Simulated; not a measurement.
An unreduced description of a crystal follows.

```cif
data_Ge2Si2
_chemical_formula_sum 'Ge2 Si2'
_space_group_name_H-M_alt 'P 1'
_space_group_IT_number 1
_cell_length_a 3.70424
_cell_length_b 6.41593
_cell_length_c 5.23858
_cell_angle_alpha 65.905
_cell_angle_beta 45.000
_cell_angle_gamma 90.000
loop_
_space_group_symop_operation_xyz
  'x, y, z'
loop_
_atom_site_label
_atom_site_type_symbol
_atom_site_fract_x
_atom_site_fract_y
_atom_site_fract_z
_atom_site_occupancy
Ge1 Ge 0.17318 0.79424 0.46474 1
Ge2 Ge 0.67318 0.29424 0.46474 1
Si1 Si 0.17318 0.79424 0.96474 1
Si2 Si 0.67318 0.29424 0.96474 1
```

Question: Find the space group, the conventional cell and the occupied Wyckoff positions.

Answer: Cubic, point group m-3m, Pearson symbol cF8, rock salt structure; the primitive cell holds 2 atoms. Sites, in one of the equivalent choices of origin:

Space group Fm-3m (No. 225); a = b = c = 5.239 Å, α = β = γ = 90.00°

```
atom  site  symmetry       x       y       z
----  ----  --------  ------  ------  ------
Si      4a      m-3m  0.0000  0.0000  0.0000
Ge      4b      m-3m  0.5000  0.5000  0.5000
```

Cell and atoms are relaxed ones (PBE, not spin-polarised, no dispersion term). These elements were put into this structure type; it need not be a real phase. By spglib and pymatgen, symprec 0.01 Å.
